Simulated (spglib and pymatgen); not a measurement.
# Rb$_{2}$LiCeCl$_{6}$ structure problem

Given:

```
Rb2LiCeCl6
1.0
    0.00000     5.33814     5.33814
    5.33814     0.00000     5.33814
    5.33814     5.33814     0.00000
Rb Li Ce Cl
2 1 1 6
Direct
  0.75000   0.75000   0.75000
  0.25000   0.25000   0.25000
  0.50000   0.50000   0.50000
  0.00000   0.00000   0.00000
  0.74326   0.25674   0.25674
  0.25674   0.74326   0.74326
  0.25674   0.74326   0.25674
  0.74326   0.25674   0.74326
  0.25674   0.25674   0.74326
  0.74326   0.74326   0.25674
```

Task: Find the space group, the conventional cell and the occupied Wyckoff positions.

Result: Cubic, point group m-3m, Pearson symbol cF40; the primitive cell holds 10 atoms. Sites, in one of the equivalent choices of origin:

Space group Fm-3m (No. 225); a = 10.676 Å, b = 10.676 Å, c = 10.676 Å, α = 90.00°, β = 90.00°, γ = 90.00°

```json
[
 {"atom": "Rb", "site": "8c", "symmetry": "-43m", "x": "0.2500", "y": "0.2500", "z": "0.2500"},
 {"atom": "Li", "site": "4b", "symmetry": "m-3m", "x": "0.5000", "y": "0.5000", "z": "0.5000"},
 {"atom": "Ce", "site": "4a", "symmetry": "m-3m", "x": "0.0000", "y": "0.0000", "z": "0.0000"},
 {"atom": "Cl", "site": "24e", "symmetry": "4m.m", "x": "0.0000", "y": "0.0000", "z": "0.2567"}
]
```

Structure: Materials Project mp-1110683, relaxed with DFT. By spglib and pymatgen, symprec 0.01 Å.
